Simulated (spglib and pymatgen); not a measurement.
# MnFeSi2 structure problem

```
MnFeSi2
1.0
    4.46167     0.00000     0.00000
    0.00000     4.44307     0.00000
   -0.02943     0.00000     4.48149
Mn Fe Si
2 2 4
Direct
  0.63065   0.63740   0.60659
  0.36935   0.13740   0.39341
  0.86030   0.36145   0.11474
  0.13970   0.86145   0.88526
  0.14898   0.65801   0.40165
  0.85102   0.15801   0.59835
  0.33697   0.34318   0.91004
  0.66303   0.84318   0.08996
```

Question: Give the reciprocal lattice vectors (with 2π) and the volume of the Brillouin zone.

Answer: rows in 1/Å:
```
1.4083  0.0000  0.0092
0.0000  1.4142  0.0000
0.0000  0.0000  1.4020
```

Zone volume 2.792 Å⁻³.

Question: How many irreducible k-points remain of a Γ-centred 6×6×6 mesh, with time reversal?

Answer: 80 of 216.

Coordinates from mp-1221619 of the Materials Project (computed, not measured). By spglib and pymatgen, symprec 0.01 Å.
